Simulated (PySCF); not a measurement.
Gas-phase reaction: 3 AlH + 5 NH3 → 3 AlH3.NH3 + N2

Energies from PySCF, thermal terms from the rigid-rotor harmonic-oscillator model, ideal gas at 1 bar. † marks an energy on the PBE0/def2-TZVP geometry and frequencies. CCSD(T) freezes the core. All species are closed-shell singlets. Adducts (AlH3.NH3) have no counterpoise correction, and HF, PBE, BLYP, B3LYP and PBE0 lack dispersion. AlH3.NH3: computed as isolated molecules; such fragments, hydroxides, amides, oligomers or adducts are transient or little studied in the gas. CCSD(T) isn't extrapolated to the basis-set limit.

PBE/def2-TZVP† gives ΔH°(298 K) = -590 kJ.

**Question.** What do BLYP/def2-TZVP†, HF/def2-TZVP†, CCSD(T)/def2-SVP† give?

**Answer.** BLYP/def2-TZVP†: -554 kJ; HF/def2-TZVP†: -637 kJ; CCSD(T)/def2-SVP†: -715 kJ. For scale, ΔH°(298 K) is -590 kJ at this level, -626 kJ at ωB97M-V/def2-TZVP†, and runs from -960 to -554 kJ over the 20 levels computed.
